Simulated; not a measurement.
**Converging the field response of a CsCaF3 (001), CaF2 faces film**

Aim: a convergence study of the equivalent conductor thickness of a CsCaF3 (001), CaF2 faces film, with the cost of each setting.

Method: plane-wave DFT, PBE, built-in PAW, in the first sound run; inputs show where later runs differ.

Most raw output is cut from this account.

## 1. The starting structure

The cell holds 13 atoms: 3 Ca, 8 F and 2 Cs. Its edges and angles: a = 4.520 Å, b = 4.520 Å, c = 27.040 Å, α = 90.0°, β = 90.0°, γ = 90.0°. It derives from CsCaF3 (perovskite CsCaF3). Vacuum lies along c.

## 2. Run, setting first choice

The first choice: the default cutoff of 420 eV, a 6×6×1 mesh, 18 Å of vacuum, 0.1 V/Å and a tight threshold. Each later run changes one input against this one; other functionals and files bring their own cutoffs.

input.yaml reads:

```yaml
crystal:
  lattice:
    - [4.52, 0.0, 0.0]
    - [0.0, 4.52, 0.0]
    - [0.0, 0.0, 27.04]
  atoms:
    - { symbol: Ca, position: [0.5, 0.5, 0.3328402367] }
    - { symbol: F, position: [0.0, 0.5, 0.3328402367] }
    - { symbol: F, position: [0.5, 0.0, 0.3328402367] }
    - { symbol: Cs, position: [0.0, 0.0, 0.4164201183] }
    - { symbol: F, position: [0.5, 0.5, 0.4164201183] }
    - { symbol: Ca, position: [0.5, 0.5, 0.5] }
    - { symbol: F, position: [0.0, 0.5, 0.5] }
    - { symbol: F, position: [0.5, 0.0, 0.5] }
    - { symbol: Cs, position: [0.0, 0.0, 0.5835798817] }
    - { symbol: F, position: [0.5, 0.5, 0.5835798817] }
    - { symbol: Ca, position: [0.5, 0.5, 0.6671597633] }
    - { symbol: F, position: [0.0, 0.5, 0.6671597633] }
    - { symbol: F, position: [0.5, 0.0, 0.6671597633] }
kpoints:
  mp_grid: { grid: [6, 6, 1] }
hamiltonian:
  xc: pbe
scf:
  occupations: { method: fixed }
  convergence: { dr2_threshold: 1.0e-10 }
efield:
  axis: 3
  dipole_correction: true
  ramp_position: 0.97
  ramp_width: 0.06
  amplitude: 0.1
output:
  write_potential: true
  write_density: true
  volumetric_format: npy
```

Launch:

```sh
$ dft run input.yaml --threads 4 --pin off --max-ram 6144MiB --backend cpu --events-out ev --progress --plain --runs-dir out
```

Run time: 6.7 s. Hardware: 4 threads of Intel Xeon 6975P-C (Granite Rapids), shared host; peak memory 1.2 GiB; 25 s of CPU time.

This step gave:

- gap on the k-mesh: 5.135 eV
- dipole along the normal: 0.07538 e·Å
- equivalent conductor thickness p/(ε₀AE): 6.676 Å

Running mean over 4.52 Å of the planar mean, with the applied field; the ramp of the sawtooth is left out. Electron's electrostatic potential energy less the highest filled level against z:

```
z (Å)  electron's electrostatic potential energy less the highest filled level (eV)
  3.5                                                                          5.68
  4.0                                                                          5.73
  4.5                                                                          5.77
  5.0                                                                          5.82
  5.5                                                                          5.85
  6.0                                                                          5.79
  6.5                                                                          5.17
  7.0                                                                          3.98
  7.5                                                                          3.34
  8.0                                                                          3.14
  8.5                                                                          2.73
  9.0                                                                          1.91
  9.5                                                                          1.09
 10.0                                                                         0.681
 10.5                                                                         0.567
 11.0                                                                         0.532
 11.5                                                                         0.528
 12.0                                                                         0.539
 12.5                                                                         0.557
 13.0                                                                         0.576
 13.5                                                                         0.597
 14.0                                                                         0.619
 14.5                                                                         0.642
 15.0                                                                         0.666
 15.5                                                                         0.696
 16.0                                                                         0.740
 16.5                                                                         0.813
 17.0                                                                         0.959
 17.5                                                                          1.38
 18.0                                                                          2.23
 18.5                                                                          3.12
 19.0                                                                          3.64
 19.5                                                                          3.91
 20.0                                                                          4.55
 20.5                                                                          5.82
 21.0                                                                          6.61
 21.5                                                                          6.78
 22.0                                                                          6.85
 22.5                                                                          6.91
 23.0                                                                          6.96
 23.5                                                                          7.01
```

The dipole corresponds to a conductor 6.676 Å thick.

## 3. Single point, box 27 Å

input.yaml: that of step 2 with these lines changed.

```diff
@@ -32,2 +32,4 @@
   amplitude: 0.1
+basis:
+  ecutwfc: "250 eV"
 output:
```

Elapsed: 3.1 s, on 4 threads; peak memory 0.76 GiB; 12 s of CPU time.

The dipole corresponds to a conductor 6.638 Å thick, -0.56 % from the first choice, at 0.45 times its CPU time.

## 4. Single point, box 27 Å (run 2)

input.yaml: that of step 3 with these lines changed.

```diff
@@ -33,3 +33,3 @@
 basis:
-  ecutwfc: "250 eV"
+  ecutwfc: "330 eV"
 output:
```

Wall time 4.8 s (4 threads); peak memory 0.95 GiB.

The dipole corresponds to a conductor 6.669 Å thick, -0.11 % from the first choice, at 0.71 times its CPU time.

## 5. Single point, box 27 Å (run 3)

input.yaml: that of step 4 with these lines changed.

```diff
@@ -33,3 +33,3 @@
 basis:
-  ecutwfc: "330 eV"
+  ecutwfc: "600 eV"
 output:
```

Wall time 12 s (4 threads); peak memory 1.9 GiB; 47 s of CPU time.

The dipole corresponds to a conductor 6.677 Å thick, +0.02 % from the first choice, at 1.8 times its CPU time.

## 6. Run, box 27 Å

input.yaml: that of step 5 with these lines changed.

```diff
@@ -20,3 +20,3 @@
 kpoints:
-  mp_grid: { grid: [6, 6, 1] }
+  mp_grid: { grid: [1, 1, 1] }
 hamiltonian:
@@ -32,4 +32,2 @@
   amplitude: 0.1
-basis:
-  ecutwfc: "600 eV"
 output:
```

Elapsed: 0.93 s, on 4 threads; peak memory 0.56 GiB.

The dipole corresponds to a conductor 7.139 Å thick, +6.94 % from the first choice, at 0.11 times its CPU time.

## 7. Single point, box 27 Å (run 4)

input.yaml: that of step 6 with these lines changed.

```diff
@@ -20,3 +20,3 @@
 kpoints:
-  mp_grid: { grid: [1, 1, 1] }
+  mp_grid: { grid: [2, 2, 1] }
 hamiltonian:
```

The job ended after 1.7 s (4 threads; peak memory 0.91 GiB; 5.9 s of CPU time).

The dipole corresponds to a conductor 6.689 Å thick, +0.20 % from the first choice, at 0.23 times its CPU time.

## 8. Single point, box 27 Å (run 5)

input.yaml: that of step 7 with these lines changed.

```diff
@@ -20,3 +20,3 @@
 kpoints:
-  mp_grid: { grid: [2, 2, 1] }
+  mp_grid: { grid: [3, 3, 1] }
 hamiltonian:
```

It took 2.5 s on 4 threads; peak memory 0.86 GiB; 8.9 s of CPU time.

The dipole corresponds to a conductor 6.676 Å thick, +0.01 % from the first choice, at 0.35 times its CPU time.

## 9. Single point, box 27 Å (run 6)

input.yaml: that of step 8 with these lines changed.

```diff
@@ -20,3 +20,3 @@
 kpoints:
-  mp_grid: { grid: [3, 3, 1] }
+  mp_grid: { grid: [12, 12, 1] }
 hamiltonian:
```

The job ended after 20 s (4 threads; peak memory 1.7 GiB; 77 s of CPU time).

The dipole corresponds to a conductor 6.676 Å thick, +0.00 % from the first choice, at 3.0 times its CPU time.

## 10. Run, box 19 Å

The cell differs from the one that the last finished run ended in (c 27.040 → 19.040 Å).

input.yaml, the sections that differ from step 9:

```yaml
crystal:
  lattice:
    - [4.52, 0.0, 0.0]
    - [0.0, 4.52, 0.0]
    - [0.0, 0.0, 19.04]
  atoms:
    - { symbol: Ca, position: [0.5, 0.5, 0.262605042] }
    - { symbol: F, position: [0.0, 0.5, 0.262605042] }
    - { symbol: F, position: [0.5, 0.0, 0.262605042] }
    - { symbol: Cs, position: [0.0, 0.0, 0.381302521] }
    - { symbol: F, position: [0.5, 0.5, 0.381302521] }
    - { symbol: Ca, position: [0.5, 0.5, 0.5] }
    - { symbol: F, position: [0.0, 0.5, 0.5] }
    - { symbol: F, position: [0.5, 0.0, 0.5] }
    - { symbol: Cs, position: [0.0, 0.0, 0.618697479] }
    - { symbol: F, position: [0.5, 0.5, 0.618697479] }
    - { symbol: Ca, position: [0.5, 0.5, 0.737394958] }
    - { symbol: F, position: [0.0, 0.5, 0.737394958] }
    - { symbol: F, position: [0.5, 0.0, 0.737394958] }
kpoints:
  mp_grid: { grid: [6, 6, 1] }
# hamiltonian, scf, efield, output: as in step 9
```

Wall time 5 s (4 threads); peak memory 0.96 GiB.

The dipole corresponds to a conductor 6.675 Å thick, -0.01 % from the first choice, at 0.74 times its CPU time.

## 11. Single point, box 23 Å

The cell differs from the one that the last finished run ended in (c 19.040 → 23.040 Å).

input.yaml, the sections that differ from step 10:

```yaml
crystal:
  lattice:
    - [4.52, 0.0, 0.0]
    - [0.0, 4.52, 0.0]
    - [0.0, 0.0, 23.04]
  atoms:
    - { symbol: Ca, position: [0.5, 0.5, 0.3038194444] }
    - { symbol: F, position: [0.0, 0.5, 0.3038194444] }
    - { symbol: F, position: [0.5, 0.0, 0.3038194444] }
    - { symbol: Cs, position: [0.0, 0.0, 0.4019097222] }
    - { symbol: F, position: [0.5, 0.5, 0.4019097222] }
    - { symbol: Ca, position: [0.5, 0.5, 0.5] }
    - { symbol: F, position: [0.0, 0.5, 0.5] }
    - { symbol: F, position: [0.5, 0.0, 0.5] }
    - { symbol: Cs, position: [0.0, 0.0, 0.5980902778] }
    - { symbol: F, position: [0.5, 0.5, 0.5980902778] }
    - { symbol: Ca, position: [0.5, 0.5, 0.6961805556] }
    - { symbol: F, position: [0.0, 0.5, 0.6961805556] }
    - { symbol: F, position: [0.5, 0.0, 0.6961805556] }
# kpoints, hamiltonian, scf, efield, output: as in step 10
```

The job ended after 5.7 s (4 threads; peak memory 1.1 GiB).

The dipole corresponds to a conductor 6.677 Å thick, +0.01 % from the first choice, at 0.86 times its CPU time.

## 12. Single point, box 35 Å

The cell differs from the one that the last finished run ended in (c 23.040 → 35.040 Å).

input.yaml, the sections that differ from step 11:

```yaml
crystal:
  lattice:
    - [4.52, 0.0, 0.0]
    - [0.0, 4.52, 0.0]
    - [0.0, 0.0, 35.04]
  atoms:
    - { symbol: Ca, position: [0.5, 0.5, 0.3710045662] }
    - { symbol: F, position: [0.0, 0.5, 0.3710045662] }
    - { symbol: F, position: [0.5, 0.0, 0.3710045662] }
    - { symbol: Cs, position: [0.0, 0.0, 0.4355022831] }
    - { symbol: F, position: [0.5, 0.5, 0.4355022831] }
    - { symbol: Ca, position: [0.5, 0.5, 0.5] }
    - { symbol: F, position: [0.0, 0.5, 0.5] }
    - { symbol: F, position: [0.5, 0.0, 0.5] }
    - { symbol: Cs, position: [0.0, 0.0, 0.5644977169] }
    - { symbol: F, position: [0.5, 0.5, 0.5644977169] }
    - { symbol: Ca, position: [0.5, 0.5, 0.6289954338] }
    - { symbol: F, position: [0.0, 0.5, 0.6289954338] }
    - { symbol: F, position: [0.5, 0.0, 0.6289954338] }
# kpoints, hamiltonian, scf, efield, output: as in step 11
```

Elapsed: 9.4 s, on 4 threads; peak memory 1.5 GiB.

The dipole corresponds to a conductor 6.676 Å thick, -0.00 % from the first choice, at 1.4 times its CPU time.

## 13. Run, box 27 Å (run 2)

input.yaml reads:

```yaml
crystal:
  lattice:
    - [4.52, 0.0, 0.0]
    - [0.0, 4.52, 0.0]
    - [0.0, 0.0, 27.04]
  atoms:
    - { symbol: Ca, position: [0.5, 0.5, 0.3328402367] }
    - { symbol: F, position: [0.0, 0.5, 0.3328402367] }
    - { symbol: F, position: [0.5, 0.0, 0.3328402367] }
    - { symbol: Cs, position: [0.0, 0.0, 0.4164201183] }
    - { symbol: F, position: [0.5, 0.5, 0.4164201183] }
    - { symbol: Ca, position: [0.5, 0.5, 0.5] }
    - { symbol: F, position: [0.0, 0.5, 0.5] }
    - { symbol: F, position: [0.5, 0.0, 0.5] }
    - { symbol: Cs, position: [0.0, 0.0, 0.5835798817] }
    - { symbol: F, position: [0.5, 0.5, 0.5835798817] }
    - { symbol: Ca, position: [0.5, 0.5, 0.6671597633] }
    - { symbol: F, position: [0.0, 0.5, 0.6671597633] }
    - { symbol: F, position: [0.5, 0.0, 0.6671597633] }
kpoints:
  mp_grid: { grid: [6, 6, 1] }
hamiltonian:
  xc: pbe
scf:
  occupations: { method: fixed }
  convergence: { dr2_threshold: 1.0e-10 }
efield:
  axis: 3
  dipole_correction: true
  ramp_position: 0.97
  ramp_width: 0.06
  amplitude: 0.005
output:
  write_potential: true
  write_density: true
  volumetric_format: npy
```

Elapsed: 6.7 s, on 4 threads; peak memory 1.2 GiB.

The dipole corresponds to a conductor 6.676 Å thick, -0.01 % from the first choice, at 1.0 times its CPU time.

## 14. Single point, box 27 Å (run 7)

input.yaml: that of step 13 with these lines changed.

```diff
@@ -31,3 +31,3 @@
   ramp_width: 0.06
-  amplitude: 0.005
+  amplitude: 0.03
 output:
```

Wall time 6.6 s (4 threads); peak memory 1.2 GiB; 25 s of CPU time.

The dipole corresponds to a conductor 6.676 Å thick, -0.01 % from the first choice, at 0.99 times its CPU time.

## 15. Run, box 27 Å (run 3)

input.yaml: that of step 14 with these lines changed.

```diff
@@ -31,3 +31,3 @@
   ramp_width: 0.06
-  amplitude: 0.03
+  amplitude: 0.3
 output:
```

Run time: 7.2 s. Hardware: 4 threads; peak memory 1.2 GiB; 28 s of CPU time.

The dipole corresponds to a conductor 6.679 Å thick, +0.05 % from the first choice, at 1.1 times its CPU time.

## 16. Run, box 27 Å (run 4)

input.yaml: that of step 15 with these lines changed.

```diff
@@ -25,3 +25,3 @@
   occupations: { method: fixed }
-  convergence: { dr2_threshold: 1.0e-10 }
+  convergence: { dr2_threshold: 0.0001 }
 efield:
@@ -31,3 +31,3 @@
   ramp_width: 0.06
-  amplitude: 0.3
+  amplitude: 0.1
 output:
```

Run time: 6.4 s. Hardware: 4 threads; peak memory 1.2 GiB.

The dipole corresponds to a conductor 6.675 Å thick, -0.01 % from the first choice, at 0.96 times its CPU time.

[end of part 1 of 2]

[Logs are printed without paths, hosts, clocks, repeated set-up lines and the standing remarks that a program may print on its own settings, such as how far it seeks lower states.]

[Hosts, paths, dates, database ids (printed as entryN), source tags and the programs' standing remarks are cut or masked in the printed files.]

[Maps of the electrostatic potential energy from the program leave out the sawtooth potential of an applied field or a dipole correction, so their vacuum need not be flat; planar profiles and work functions include it.]
